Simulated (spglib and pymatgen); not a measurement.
**NbPO$_{5}$ structure problem**

```yaml
crystal:
  lattice:
    - [6.51319, 0.00000, 0.00000]
    - [0.00000, 6.51319, 0.00000]
    - [0.00000, 0.00000, 4.21344]
  atoms:
    - { symbol: Nb, position: [0.50000, 0.00000, 0.22349] }
    - { symbol: Nb, position: [0.00000, 0.50000, 0.77651] }
    - { symbol: P, position: [0.00000, 0.00000, 0.50000] }
    - { symbol: P, position: [0.50000, 0.50000, 0.50000] }
    - { symbol: O, position: [0.00000, 0.80654, 0.71023] }
    - { symbol: O, position: [0.69346, 0.50000, 0.71023] }
    - { symbol: O, position: [0.00000, 0.19346, 0.71023] }
    - { symbol: O, position: [0.30654, 0.50000, 0.71023] }
    - { symbol: O, position: [0.50000, 0.69346, 0.28977] }
    - { symbol: O, position: [0.19346, 0.00000, 0.28977] }
    - { symbol: O, position: [0.50000, 0.30654, 0.28977] }
    - { symbol: O, position: [0.80654, 0.00000, 0.28977] }
    - { symbol: O, position: [0.00000, 0.50000, 0.19965] }
    - { symbol: O, position: [0.50000, 0.00000, 0.80035] }
```

Q: Give the reciprocal lattice vectors (with 2π) and the volume of the Brillouin zone.

A: rows in 1/Å:
```
0.9647  0.0000  0.0000
0.0000  0.9647  0.0000
0.0000  0.0000  1.4912
```

Zone volume 1.388 Å⁻³.

Q: Reduce the Γ-centred 7×7×10 Monkhorst–Pack mesh by symmetry and time reversal: how many points are left?

A: 60 of 490.

Structure: Materials Project mp-4888, relaxed with DFT. By spglib and pymatgen, symprec 0.01 Å.
